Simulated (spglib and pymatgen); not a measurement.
A powder of Tb₄CdPt is cubic.

Simulated powder pattern, Cu Kα1, λ = 1.54056 Å (kinematic, ideal powder, no thermal factors, no anomalous dispersion; the 18 strongest lines at most, above 1 %, up to 2θ = 90°):

```csv
2θ (°),I/Imax (%)
11.18,9.9
22.47,5.3
28.39,15
31.99,38
33.99,100
37.11,37
38.88,9.3
47.37,7.0
51.20,11
57.02,38
58.31,14
68.08,13
70.02,6.9
71.17,13
74.59,5.9
84.92,7.4
86.01,13
87.83,14
```

Q: Assign Miller indices and find the cell.

A: Centring F, a = 13.6925 Å, b = 13.6925 Å, c = 13.6925 Å, α = 90.00°, β = 90.00°, γ = 90.00°. Lines: 11.18° (111), 22.47° (222), 28.39° (331), 31.99° (422), 33.99° (511)+(333), 37.11° (440), 38.88° (531), 47.37° (551)+(711), 51.20° (731)+(553), 57.02° (660)+(822), 58.31° (555)+(751), 68.08° (933)+(755), 70.02° (10 2 0)+(862), 71.17° (951)+(773), 74.59° (10 4 0)+(864), 84.92° (884)+(12 0 0), 86.01° (11 5 1)+(777), 87.83° (10 6 4)+(12 2 2). The structure behind the pattern has space group F-43m (No. 216); the lines alone need not fix it.

Structure: Materials Project mp-1208468, relaxed with DFT. Analysis: spglib and pymatgen, 0.01 Å.
